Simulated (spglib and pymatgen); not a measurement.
Space group Fmmm (No. 69); a = 5.525 Å, b = 9.579 Å, c = 17.683 Å, α = 90.00°, β = 90.00°, γ = 90.00°

```csv
atom,site,symmetry,x,y,z
Y,4a,mmm,0.0000,0.0000,0.0000
Y,8i,mm2,0.0000,0.0000,0.1797
B,16m,m..,0.0000,0.1487,0.3248
B,8h,m2m,0.0000,0.3180,0.0000
Os,8i,mm2,0.0000,0.0000,0.4203
Os,16j,..2,0.2500,0.2500,0.0903
Os,8f,222,0.2500,0.2500,0.2500
```

Problem. List the spots of the zero-order Laue zone for the beam along [211].

Solution. one of each Friedel pair, out to 0.65 1/Å (kinematic intensities, thin crystal, no double diffraction; above 0.5 % of the strongest):

| hkl | g (1/Å) | d (Å) | I (%) |
|---|---|---|---|
| 1 -1 -1 | 0.216 | 4.620 | 2.7 |
| 0 2 -2 | 0.237 | 4.211 | 7.3 |
| 1 1 -3 | 0.269 | 3.715 | 1.9 |
| 2 -2 -2 | 0.433 | 2.310 | 0.7 |
| 1 3 -5 | 0.459 | 2.178 | 57 |
| 0 4 -4 | 0.475 | 2.106 | 2.2 |
| 2 2 -6 | 0.538 | 1.858 | 100 |
| 2 -4 0 | 0.553 | 1.810 | 16 |
| 1 -5 3 | 0.578 | 1.730 | 2.4 |
| 3 -1 -5 | 0.621 | 1.610 | 16 |
| 3 -3 -3 | 0.649 | 1.540 | 1.8 |

Coordinates from mp-571209 of the Materials Project (computed, not measured). By spglib and pymatgen, symprec 0.01 Å.
